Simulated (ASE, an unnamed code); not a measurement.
A thermal frame of Li2O (antifluorite type), a model cell with F and charge-balancing vacancies on random sites, cell Li62O30F2, with the crystal as the starting point [in the CHGNet run: it stayed crystalline; mean temperature 681 K (target 700 K); density 1.82 g/cm³, volume +9 % from the start crystal's; mean pressure 1.0 GPa against a target of 0], from MD with the machine-learned potential CHGNet 0.3.0 in ASE at 700 K. Method: HSE06 (plane waves, PAW; the unnamed code).

plane-wave cutoff: 420 eV
k-points: Γ only
Fermi-Dirac width: 0.060 eV
spin: not polarised; no spin-orbit coupling

A check of the k-sampling: on the last frame of the same run a denser mesh moved the PBE forces by 0.003 eV/Å rms, the static pressure by -0.02 GPa and the free energy by -2 meV/atom. Warnings of the run: stress exchange threshold loose, stress scf threshold loose.

```yaml
crystal:
  lattice:
    - [9.52243, 0.00000, 0.00000]
    - [0.00000, 9.52243, 0.00000]
    - [0.00000, 0.00000, 9.52243]
  atoms:
    - { symbol: Li, position: [0.15530, 0.35686, 0.40205] }
    - { symbol: Li, position: [0.14490, 0.08299, 0.40665] }
    - { symbol: O, position: [0.03321, 0.00582, 0.02819] }
    - { symbol: Li, position: [0.15084, 0.12676, 0.16113] }
    - { symbol: Li, position: [0.18947, 0.37649, 0.14424] }
    - { symbol: O, position: [0.00946, 0.23361, 0.25836] }
    - { symbol: Li, position: [0.43633, 0.37922, 0.14991] }
    - { symbol: Li, position: [0.40072, 0.11386, 0.12326] }
    - { symbol: O, position: [0.27040, 0.98901, 0.26143] }
    - { symbol: Li, position: [0.38793, 0.11950, 0.38409] }
    - { symbol: Li, position: [0.42039, 0.35479, 0.40793] }
    - { symbol: O, position: [0.27845, 0.23458, 0.01315] }
    - { symbol: Li, position: [0.14935, 0.39814, 0.90652] }
    - { symbol: Li, position: [0.13842, 0.13643, 0.91313] }
    - { symbol: O, position: [0.00186, 0.98154, 0.53153] }
    - { symbol: Li, position: [0.12285, 0.13524, 0.65415] }
    - { symbol: Li, position: [0.14747, 0.37616, 0.64105] }
    - { symbol: O, position: [0.02074, 0.24828, 0.78789] }
    - { symbol: Li, position: [0.40665, 0.41564, 0.65780] }
    - { symbol: Li, position: [0.61749, 0.14580, 0.63134] }
    - { symbol: F, position: [0.25923, 0.93848, 0.73613] }
    - { symbol: Li, position: [0.40308, 0.15893, 0.91504] }
    - { symbol: Li, position: [0.42022, 0.37860, 0.91518] }
    - { symbol: O, position: [0.24706, 0.21570, 0.50934] }
    - { symbol: Li, position: [0.15086, 0.84954, 0.37617] }
    - { symbol: Li, position: [0.12384, 0.58370, 0.36941] }
    - { symbol: O, position: [0.03818, 0.50428, 0.02229] }
    - { symbol: Li, position: [0.12961, 0.63082, 0.11352] }
    - { symbol: O, position: [0.99383, 0.74679, 0.28274] }
    - { symbol: Li, position: [0.40842, 0.86382, 0.16099] }
    - { symbol: Li, position: [0.36675, 0.63834, 0.15595] }
    - { symbol: O, position: [0.29549, 0.49841, 0.27672] }
    - { symbol: Li, position: [0.39681, 0.59669, 0.45433] }
    - { symbol: Li, position: [0.40050, 0.85925, 0.42069] }
    - { symbol: O, position: [0.27229, 0.76445, 0.01678] }
    - { symbol: Li, position: [0.10601, 0.84891, 0.89554] }
    - { symbol: Li, position: [0.15645, 0.63267, 0.86170] }
    - { symbol: O, position: [0.03443, 0.46530, 0.50332] }
    - { symbol: Li, position: [0.20271, 0.60608, 0.61509] }
    - { symbol: Li, position: [0.12972, 0.83295, 0.63472] }
    - { symbol: O, position: [0.00782, 0.74705, 0.75865] }
    - { symbol: Li, position: [0.38791, 0.10708, 0.63720] }
    - { symbol: Li, position: [0.37404, 0.77338, 0.68569] }
    - { symbol: O, position: [0.26228, 0.51257, 0.77570] }
    - { symbol: Li, position: [0.39848, 0.61223, 0.90035] }
    - { symbol: Li, position: [0.40116, 0.90123, 0.92267] }
    - { symbol: O, position: [0.25971, 0.74154, 0.49540] }
    - { symbol: Li, position: [0.65080, 0.38321, 0.39410] }
    - { symbol: O, position: [0.52445, 0.99815, 0.03788] }
    - { symbol: Li, position: [0.65786, 0.13140, 0.15313] }
    - { symbol: Li, position: [0.65605, 0.34715, 0.13702] }
    - { symbol: O, position: [0.51852, 0.24333, 0.27337] }
    - { symbol: Li, position: [0.89094, 0.35247, 0.15272] }
    - { symbol: Li, position: [0.92382, 0.13233, 0.12077] }
    - { symbol: F, position: [0.72439, 0.98963, 0.25467] }
    - { symbol: Li, position: [0.90434, 0.08314, 0.40111] }
    - { symbol: Li, position: [0.89391, 0.37168, 0.38223] }
    - { symbol: O, position: [0.77679, 0.23542, 0.01669] }
    - { symbol: Li, position: [0.66996, 0.32687, 0.90376] }
    - { symbol: Li, position: [0.65237, 0.09338, 0.88448] }
    - { symbol: O, position: [0.51855, 0.01013, 0.51163] }
    - { symbol: Li, position: [0.61990, 0.11650, 0.39727] }
    - { symbol: Li, position: [0.66529, 0.37257, 0.61882] }
    - { symbol: O, position: [0.51637, 0.24168, 0.75710] }
    - { symbol: Li, position: [0.90918, 0.34986, 0.63814] }
    - { symbol: Li, position: [0.88029, 0.11570, 0.65619] }
    - { symbol: O, position: [0.75800, 0.00213, 0.76908] }
    - { symbol: Li, position: [0.89052, 0.11173, 0.89843] }
    - { symbol: Li, position: [0.91162, 0.38221, 0.88370] }
    - { symbol: O, position: [0.77865, 0.22324, 0.52550] }
    - { symbol: Li, position: [0.64903, 0.86204, 0.38193] }
    - { symbol: Li, position: [0.64055, 0.61871, 0.40368] }
    - { symbol: O, position: [0.54532, 0.47631, 0.01861] }
    - { symbol: Li, position: [0.62854, 0.62211, 0.13296] }
    - { symbol: Li, position: [0.63270, 0.86685, 0.12148] }
    - { symbol: O, position: [0.54591, 0.73117, 0.26020] }
    - { symbol: Li, position: [0.18167, 0.91643, 0.11119] }
    - { symbol: Li, position: [0.90878, 0.62141, 0.15217] }
    - { symbol: O, position: [0.77156, 0.47895, 0.27055] }
    - { symbol: Li, position: [0.87329, 0.61579, 0.36511] }
    - { symbol: Li, position: [0.91972, 0.84166, 0.43087] }
    - { symbol: O, position: [0.78495, 0.74968, 0.03693] }
    - { symbol: Li, position: [0.71918, 0.83954, 0.85420] }
    - { symbol: Li, position: [0.65432, 0.59052, 0.87800] }
    - { symbol: O, position: [0.53733, 0.49949, 0.51634] }
    - { symbol: Li, position: [0.64415, 0.59917, 0.65132] }
    - { symbol: Li, position: [0.62369, 0.86418, 0.65264] }
    - { symbol: O, position: [0.53000, 0.72225, 0.77655] }
    - { symbol: Li, position: [0.87941, 0.83320, 0.67500] }
    - { symbol: Li, position: [0.91181, 0.61200, 0.65335] }
    - { symbol: O, position: [0.78907, 0.48945, 0.75502] }
    - { symbol: Li, position: [0.90019, 0.64161, 0.89702] }
    - { symbol: Li, position: [0.93107, 0.84567, 0.13137] }
    - { symbol: O, position: [0.75951, 0.73601, 0.50752] }
```

**Question.** Give the forces on all atoms (eV/Å), the static pressure (no kinetic part), the Kohn-Sham gap at the supercell's Γ point.

**Answer.** 
| atom | Fx Fy Fz |
|---|---|
| Li1 | -0.123 -0.894 -0.448 |
| Li2 | -0.002 0.449 0.107 |
| O3 | 0.659 0.000 -0.399 |
| Li4 | -0.126 0.248 0.165 |
| Li5 | -0.653 0.036 0.258 |
| O6 | 0.499 -0.067 0.314 |
| Li7 | -0.555 0.242 1.013 |
| Li8 | -0.116 0.060 1.600 |
| O9 | 0.187 0.314 0.378 |
| Li10 | -0.316 -0.480 -0.071 |
| Li11 | -0.559 0.294 -0.509 |
| O12 | -0.319 1.207 0.758 |
| Li13 | 0.176 -0.656 -0.540 |
| Li14 | -0.607 0.184 0.243 |
| O15 | 1.017 0.142 -0.334 |
| Li16 | -0.163 -0.563 -0.779 |
| Li17 | -0.081 -0.395 0.301 |
| O18 | 0.596 -0.270 -0.733 |
| Li19 | 0.500 -0.223 0.516 |
| Li20 | 1.081 -1.228 -0.015 |
| F21 | 0.438 0.624 0.898 |
| Li22 | 1.462 -0.680 -1.449 |
| Li23 | -0.350 -0.242 -0.947 |
| O24 | 0.852 0.664 0.925 |
| Li25 | 0.055 -0.309 -0.401 |
| Li26 | 0.485 0.824 0.257 |
| O27 | -0.529 -0.184 -0.397 |
| Li28 | 0.814 0.864 0.550 |
| O29 | 1.373 -1.011 -0.548 |
| Li30 | 0.073 0.341 0.423 |
| Li31 | 0.751 -0.237 0.926 |
| O32 | -0.949 -0.956 -0.460 |
| Li33 | -0.649 0.869 -1.557 |
| Li34 | -0.042 0.360 -0.144 |
| O35 | -0.226 -0.630 -0.118 |
| Li36 | -0.453 0.948 0.048 |
| Li37 | -0.799 0.168 0.460 |
| O38 | -0.085 0.736 0.670 |
| Li39 | -0.964 -0.302 -0.165 |
| Li40 | -0.382 1.013 -0.730 |
| O41 | 1.558 -1.668 1.063 |
| Li42 | 0.008 -0.006 -0.549 |
| Li43 | 0.032 0.232 -0.545 |
| O44 | 0.897 -1.098 -0.488 |
| Li45 | 0.511 0.767 -0.436 |
| Li46 | 0.326 -1.126 -0.379 |
| O47 | 0.396 -0.404 1.226 |
| Li48 | 0.210 -0.422 -0.717 |
| O49 | -1.059 0.926 -1.107 |
| Li50 | -0.591 -0.779 -0.530 |
| Li51 | 0.278 1.294 0.456 |
| O52 | 0.590 0.093 -0.315 |
| Li53 | 0.367 0.644 -0.256 |
| Li54 | -0.327 -0.297 0.164 |
| F55 | 0.822 0.470 0.794 |
| Li56 | -0.569 1.344 0.175 |
| Li57 | 0.559 -0.889 0.507 |
| O58 | 0.320 -0.430 0.956 |
| Li59 | -0.736 1.182 -1.235 |
| Li60 | -0.679 -0.175 0.563 |
| O61 | -0.542 -0.692 0.124 |
| Li62 | 0.818 0.320 -0.127 |
| Li63 | 0.168 -0.158 0.840 |
| O64 | -0.799 0.566 1.301 |
| Li65 | -0.203 0.304 -0.205 |
| Li66 | -0.488 -0.948 -0.354 |
| O67 | 0.393 -0.570 -0.652 |
| Li68 | 0.098 -0.536 -0.335 |
| Li69 | -0.159 0.002 0.248 |
| O70 | -0.680 1.279 -0.528 |
| Li71 | 0.009 -0.401 0.169 |
| Li72 | -0.020 0.386 -0.738 |
| O73 | -0.615 -0.203 -0.516 |
| Li74 | 1.061 -0.391 0.107 |
| Li75 | 1.185 -0.525 0.063 |
| O76 | -1.673 1.291 0.151 |
| Li77 | -0.179 -0.746 0.170 |
| Li78 | -1.315 -0.453 -0.653 |
| O79 | 0.316 -0.273 -0.267 |
| Li80 | -0.356 0.314 1.109 |
| Li81 | -0.711 -0.480 0.250 |
| O82 | -0.082 -1.038 -1.033 |
| Li83 | -0.258 -0.099 1.794 |
| Li84 | -0.222 0.016 0.610 |
| O85 | -0.027 -2.135 0.631 |
| Li86 | -0.055 0.873 -0.488 |
| Li87 | -0.123 0.613 -0.808 |
| O88 | 0.808 0.320 0.314 |
| Li89 | -0.719 2.177 -1.057 |
| Li90 | -0.043 -0.756 -0.816 |
| O91 | -0.320 -0.125 0.472 |
| Li92 | 0.031 0.111 0.399 |
| Li93 | -0.772 0.829 -0.519 |
| O94 | 0.590 0.206 0.928 |
static pressure (no kinetic part): -3.70 GPa
Kohn-Sham gap at the supercell's Γ point: 4.74 eV
